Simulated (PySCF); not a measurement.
Gas-phase reaction: 6 CH3CO (acetyl) = C6H6 + 6 HCHO (formaldehyde)

Method: PySCF energies plus ideal-gas RRHO corrections (1 bar). The comparison is the NASA 1993 polynomial table, which mixes measured and estimated data. † marks an energy on the PBE0/def2-TZVP geometry and frequencies; other levels use their own. MP2 and CCSD(T) freeze the core. 6-31G* has spherical d functions here. Open shells (unrestricted): CH3CO (acetyl) (multiplicity 2); the rest are closed-shell singlets. MP2 isn't extrapolated to the basis-set limit. CCSD(T) isn't extrapolated to the basis-set limit. The table's entry may be an old estimate for CH3CO (acetyl) (not checked at source).

```
level              ΔH°(298 K), kJ
-----------------  --------------
table                      -433.0
CCSD(T)/def2-SVP†             ___
HF/6-31G*                  -291.3
M06-2X/def2-TZVP†          -503.1
MP2/def2-SVP†                 ___
PBE0/def2-SVP†             -434.4
LDA/def2-TZVP†                ___
```

Question: Some entries are withheld; supply them.

Answer: 
- CCSD(T)/def2-SVP†, ΔH°(298 K), kJ: -501.1
- MP2/def2-SVP†, ΔH°(298 K), kJ: -521.7
- LDA/def2-TZVP†, ΔH°(298 K), kJ: -473.5
